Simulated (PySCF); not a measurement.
Gas-phase reaction: 2 ZrCl₃OH + 2 O ⇌ 2 ZrO₂ + 6 Cl + H₂

Energies from PySCF (xtb for GFN2), thermal terms from the rigid-rotor harmonic-oscillator model, ideal gas at 1 bar. † marks an energy on the PBE0/def2-TZVP geometry and frequencies; other levels use their own. MP2 and CCSD(T) freeze the core. Open shells (unrestricted): O (multiplicity 3), Cl (multiplicity 2); the rest are closed-shell singlets. GFN2 has no spin-polarisation term. Spin-orbit splitting is ignored; it lowers the true energy and changes the entropy of O, Cl. Zr: scalar-relativistic def2 core potential, no spin-orbit coupling. ZrCl₃OH: computed as isolated molecules; such fragments, hydroxides, amides, oligomers or adducts are transient or little studied in the gas. MP2 isn't extrapolated to the basis-set limit. CCSD(T) isn't extrapolated to the basis-set limit. Warning, large T1 diagnostic: ZrO₂ (CCSD(T)/def2-SVP†, CCSD(T)/def2-TZVPP†).

```csv
level,"ΔH°(298 K), kJ"
CCSD(T)/def2-SVP†,1676
CCSD(T)/def2-TZVPP†,[?]
GFN2-xTB,1551
MP2/def2-SVP†,1581
PBE0/def2-QZVP†,[?]
r2SCAN/def2-TZVP†,1712
ωB97M-V/def2-TZVP†,[?]
```

Question: Fill in the missing entries.

Answer: 
- CCSD(T)/def2-TZVPP†, ΔH°(298 K), kJ: 1687
- PBE0/def2-QZVP†, ΔH°(298 K), kJ: 1718
- ωB97M-V/def2-TZVP†, ΔH°(298 K), kJ: 1760
